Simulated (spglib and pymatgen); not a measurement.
Film: NdAsPd, P6₃/mmc (No. 194), a = b = 4.3615 Å, c = 7.8304 Å, α = β = 90.00°, γ = 120.00°.

Substrate: ZnO, P6₃mc (No. 186), a = b = 3.2373 Å, c = 5.2221 Å, α = β = 90.00°, γ = 120.00°; face (001).

Q: How well do low-index faces of NdAsPd match ZnO (001)? Give a small common cell within about 3 % in length and 1 % in angle.

A: Several could match; the one computed here: lattice matching after Zur and McGill, cells up to 250 Å², about 3 % in length and 1 % in angle, strain as put on the film; geometry alone, chemistry at the interface ignored.

```tsv
film face	film meshes	substrate meshes	area (Å²)	side 1 (Å)	side 2 (Å)	angle (°)	strain 1 (%)	strain 2 (%)
(001)	4	7	63.5	8.57	8.57	60.0	-1.8	-1.8
(100)	none	–	–	–	–	–	–	–
(110)	none	–	–	–	–	–	–	–
(101)	none	–	–	–	–	–	–	–
```

ZnO: The structure is the DFT-relaxed one (GGA, GGA+U or r2SCAN) of Materials Project entry mp-2133.

Structure: Materials Project mp-8949, relaxed with DFT. Worked out with spglib and pymatgen to 0.01 Å.
